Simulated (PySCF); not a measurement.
Gas-phase reaction: 2 SnCl4 + 3 H2 → 2 SnH3Cl + 3 Cl2

Computed with PySCF (xtb for GFN2) and rigid-rotor harmonic-oscillator thermochemistry at 1 bar. † marks an energy on the PBE0/def2-TZVP geometry and frequencies; other levels use their own. MP2 and CCSD(T) freeze the core. All species are closed-shell singlets. B3LYP is the form with VWN-RPA correlation. Sn: scalar-relativistic def2 core potential, no spin-orbit coupling. SnH3Cl: computed as isolated molecules; such fragments, hydroxides, amides, oligomers or adducts are transient or little studied in the gas. MP2 isn't extrapolated to the basis-set limit. CCSD(T) isn't extrapolated to the basis-set limit.

```
level               ΔH°(298 K), kJ
------------------  --------------
B3LYP/def2-TZVP†                 ?
BLYP/def2-TZVP†                884
CCSD(T)/def2-SVP†                ?
GFN2-xTB                         ?
M06-2X/def2-TZVP†             1021
MP2/def2-SVP†                    ?
PBE0/def2-QZVP†                918
PBE0/def2-TZVP                 922
r2SCAN/def2-TZVP†              976
ωB97X-V/def2-TZVP†             949
```

### Question
Fill in the missing entries.

### Answer

- B3LYP/def2-TZVP†, ΔH°(298 K), kJ: 907
- CCSD(T)/def2-SVP†, ΔH°(298 K), kJ: 981
- GFN2-xTB, ΔH°(298 K), kJ: 653
- MP2/def2-SVP†, ΔH°(298 K), kJ: 1053
